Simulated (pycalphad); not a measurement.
All values are pycalphad results on the COST 507 light-alloy database (1999) (1 atm), not direct measurements. The data set is of 1999 and partly superseded. Amounts are mole fractions of atoms. Kinetics are ignored, which matters at the lower temperatures.

Q: Give the equilibrium state of Al-19.85Cr (at.%) at 327 °C.

A: 
```
T = 600.00 K, P = 101325 Pa, N = 1 mol of atoms
G = -34821 J/mol, H = -9764 J/mol, S = 41.76 J/(mol K)  (SER reference)
chemical potentials (J/mol): Al -21599, Cr -88210
phase             fraction      x(Al)      x(Cr)
AL4CR               0.9675     0.8000     0.2000
AL11CR2             0.0325     0.8462     0.1538
```

Q: Give the equilibrium state of Al-19.85Cr (at.%) at 1077 °C.

A: liquid, fraction 0.768, with 16.6 Cr at.%; AL9CR4_H, fraction 0.232, with 30.8 Cr at.%.

Database names, with the compositions (at.%) that they take in these runs: AL9CR4_H: Al 69 Cr 31; AL4CR: Al 80 Cr 20; AL11CR2: Al 85 Cr 15.
